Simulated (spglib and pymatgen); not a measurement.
```cif
data_Cs2Hg6
_chemical_formula_sum 'Cs2 Hg6'
_space_group_name_H-M_alt 'P 1'
_space_group_IT_number 1
_cell_length_a 7.88423
_cell_length_b 7.88423
_cell_length_c 5.52833
_cell_angle_alpha 90.000
_cell_angle_beta 90.000
_cell_angle_gamma 120.000
loop_
_space_group_symop_operation_xyz
  'x, y, z'
loop_
_atom_site_label
_atom_site_type_symbol
_atom_site_fract_x
_atom_site_fract_y
_atom_site_fract_z
_atom_site_occupancy
Cs1 Cs 0.33333 0.66667 0.75000 1
Cs2 Cs 0.66667 0.33333 0.25000 1
Hg1 Hg 0.13721 0.27442 0.25000 1
Hg2 Hg 0.86279 0.72558 0.75000 1
Hg3 Hg 0.86279 0.13721 0.75000 1
Hg4 Hg 0.13721 0.86279 0.25000 1
Hg5 Hg 0.72558 0.86279 0.25000 1
Hg6 Hg 0.27442 0.13721 0.75000 1
```

Find the space group, the conventional cell and the occupied Wyckoff positions.

Hexagonal, point group 6/mmm, Pearson symbol hP8; the primitive cell holds 8 atoms. Sites, in one of the equivalent choices of origin:

Space group P6₃/mmc (No. 194); a = b = 7.8842 Å, c = 5.5283 Å, α = β = 90.00°, γ = 120.00°

```json
[
 {"atom": "Cs", "site": "2d", "symmetry": "-6m2", "x": "0.6667", "y": "0.3333", "z": "0.2500"},
 {"atom": "Hg", "site": "6h", "symmetry": "mm2", "x": "0.1372", "y": "0.2744", "z": "0.2500"}
]
```

The structure is the DFT-relaxed one (GGA, GGA+U or r2SCAN) of Materials Project entry mp-1185577. By spglib and pymatgen, symprec 0.01 Å.
